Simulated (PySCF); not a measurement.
Gas-phase reaction: 3 SiH2F2 → 2 SiF3 + SiH4 + H2

Energies from PySCF (xtb for GFN2), thermal terms from the rigid-rotor harmonic-oscillator model, ideal gas at 1 bar. 'Table' is the NASA 1993 thermochemical table (part measured, part estimated). After a fit of one offset per element over all species, the range-separated, M06-2X, PBE0/def2-QZVP and CCSD(T)/def2-TZVPP enthalpies, where run, lie to one side of the table for SiH2F2 (+16 kJ/mol), SiF3 (+99 kJ/mol): a fault of the table's entry, another state or a shared error of the levels is possible; this was not checked at source. † marks an energy on the PBE0/def2-TZVP geometry and frequencies; other levels use their own. CCSD(T) freezes the core. 6-31G* has spherical d functions here. Open shells (unrestricted): SiF3 (multiplicity 2); the rest are closed-shell singlets. GFN2 has no spin-polarisation term. B3LYP is the form with VWN-RPA correlation. For this reaction the table lies outside the span of B3LYP, CCSD(T), M06-2X, MP2, PBE0, r2SCAN, ωB97M-V, ωB97X-V in their largest bases here; which side is off was not settled. CCSD(T) isn't extrapolated to the basis-set limit; its ΔH°(298 K) is 364.2 kJ in def2-SVP and 360.6 kJ in def2-TZVPP. The harmonic model lacks anharmonicity and excited electronic states, which grow with temperature; levels with a mode under 35 cm⁻¹ are left out. The table's entry may be an old estimate for SiH2F2, SiF3 (not checked at source).

log10 K (1 bar standard state):

```json
[
 {"T (K)": "600", "table": "-14.4", "B3LYP/6-31G*": "-23.5", "B3LYP/def2-TZVP†": "-23.6", "CCSD(T)/def2-SVP†": "-25.6", "CCSD(T)/def2-TZVPP†": "-25.3", "GFN2-xTB": "-47.3"},
 {"T (K)": "800", "table": "-9.1", "B3LYP/6-31G*": "-15.9", "B3LYP/def2-TZVP†": "-16.1", "CCSD(T)/def2-SVP†": "-17.5", "CCSD(T)/def2-TZVPP†": "-17.3", "GFN2-xTB": "-33.9"},
 {"T (K)": "1000", "table": "-6.0", "B3LYP/6-31G*": "-11.4", "B3LYP/def2-TZVP†": "-11.5", "CCSD(T)/def2-SVP†": "-12.7", "CCSD(T)/def2-TZVPP†": "-12.5", "GFN2-xTB": "-25.9"},
 {"T (K)": "1400", "table": "-2.4", "B3LYP/6-31G*": "-6.2", "B3LYP/def2-TZVP†": "-6.4", "CCSD(T)/def2-SVP†": "-7.2", "CCSD(T)/def2-TZVPP†": "-7.1", "GFN2-xTB": "-16.8"},
 {"T (K)": "1600", "table": "-1.3", "B3LYP/6-31G*": "-4.6", "B3LYP/def2-TZVP†": "-4.8", "CCSD(T)/def2-SVP†": "-5.5", "CCSD(T)/def2-TZVPP†": "-5.4", "GFN2-xTB": "-14.0"}
]
```
Ten kJ in ΔG° is worth 0.87 decades in K at 600 K and 0.33 at 1600 K.
